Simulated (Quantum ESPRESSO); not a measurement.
Worked example: self-consistent single point of Ta (Im-3m, 1 atom in the cell) in Quantum ESPRESSO.

Computed with PBE, SSSP 1.1.2 precision (PBE) pseudopotentials (plane waves; Quantum ESPRESSO 7.5).

```
CELL_PARAMETERS angstrom
     -1.65825     1.65825     1.65825
      1.65825    -1.65825     1.65825
      1.65825     1.65825    -1.65825
ATOMIC_POSITIONS crystal
  Ta 0.00000 0.00000 0.00000
```

Reference input (self-consistent single point, DFT, PBE, plane waves, SSSP 1.1.2 precision (PBE) pseudopotentials): ecutwfc = 50 Ry; ecutrho = 400 Ry; occupations = smearing; smearing = gaussian; degauss = 0.0073499 Ry; potentials = {Ta: Ta_pbe_v1.uspp.F.UPF}; K_POINTS = automatic 14 14 14 0 0 0; conv_thr = 1e-10 Ry. This run's input differs from it in these lines:

```diff
@@ -17,3 +17,3 @@
     smearing = 'gaussian',
-    degauss = 0.0073499,
+    degauss = 0.00147,
 /
@@ -27,3 +27,3 @@
 K_POINTS {automatic}
-14 14 14  0 0 0
+18 18 18  0 0 0
 CELL_PARAMETERS {angstrom}
```

The program printed (abridged):

```
     Self-consistent Calculation

     iteration #  1     ecut=    50.00 Ry     beta= 0.70

---- Real-time Memory Report at c_bands before calling an iterative solver
           139 MiB given to the printing process from OS
            41 MiB allocation reported by mallinfo(arena+hblkhd)
------------------

     Threshold (ethr) on eigenvalues was too large:
     Diagonalizing with lowered threshold

---- Real-time Memory Report at c_bands before calling an iterative solver
           165 MiB given to the printing process from OS
            48 MiB allocation reported by mallinfo(arena+hblkhd)
------------------

   [... lines left out ...]
           168 MiB given to the printing process from OS
            50 MiB allocation reported by mallinfo(arena+hblkhd)
------------------

     negative rho (up, down):  9.904E-02 0.000E+00

     total energy              =    -141.88223993 Ry
     estimated scf accuracy    <          4.7E-10 Ry

     iteration #  8     ecut=    50.00 Ry     beta= 0.70

---- Real-time Memory Report at c_bands before calling an iterative solver
           168 MiB given to the printing process from OS
            50 MiB allocation reported by mallinfo(arena+hblkhd)
------------------

     negative rho (up, down):  9.904E-02 0.000E+00
     End of self-consistent calculation

     the Fermi energy is    18.3837 ev

!    total energy              =    -141.88223993 Ry
     estimated scf accuracy    <          1.2E-11 Ry
     smearing contrib. (-TS)   =      -0.00002256 Ry
     internal energy E=F+TS    =    -141.88221737 Ry

     convergence has been achieved in   8 iterations

     negative rho (up, down):  9.904E-02 0.000E+00

     Forces acting on atoms (cartesian axes, Ry/au):

     atom    1 type  1   force =     0.00000000    0.00000000    0.00000000

     Total force =     0.000000     Total SCF correction =     0.000000

     negative rho (up, down):  9.904E-02 0.000E+00
          total   stress  (Ry/bohr**3)                   (kbar)     P=        0.30
   0.00000204   0.00000000   0.00000000            0.30        0.00        0.00
   0.00000000   0.00000204   0.00000000            0.00        0.30        0.00
   0.00000000   0.00000000   0.00000204            0.00        0.00        0.30

   JOB DONE.
```

The run converged in 8 iterations. Against the reference run the free energy goes up by 8.4 meV/atom and the pressure hardly changes (-0.05 to 0.03 GPa).

The starting cell has typed, rounded lattice constants, without a prior relaxation at this level. Its lattice was rescaled by up to half a per cent. Spin polarisation is off.
